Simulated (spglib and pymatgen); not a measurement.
# Sm₃AlFeS₇: one structure

Sm₃AlFeS₇: hexagonal, a = 9.7932 Å, b = 9.7932 Å, c = 6.2368 Å, α = 90.00°, β = 90.00°, γ = 120.00°.

### Question
Give the spacings of the planes (2 -1 1) and (101) and the angle between them.

### Answer
d(2 -1 1) = 3.851 Å, d(101) = 5.025 Å, angle between normals 25.7°; both lie in the zone [-1 -1 1].

### Question
Compute d for (1 -2 1) and (1 -1 1) and their interplanar angle.

### Answer
d(1 -2 1) = 3.851 Å, d(1 -1 1) = 5.025 Å, angle between normals 25.7°; both lie in the zone [-1 0 1].

### Question
Give the spacings of the planes (1 -1 1) and (3 0 -2) and the angle between them.

### Answer
d(1 -1 1) = 5.025 Å, d(3 0 -2) = 2.094 Å, angle between normals 108.8°; both lie in the zone [253].

The structure is the DFT-relaxed one (GGA, GGA+U or r2SCAN) of Materials Project entry mp-1191233. By spglib and pymatgen, symprec 0.01 Å.
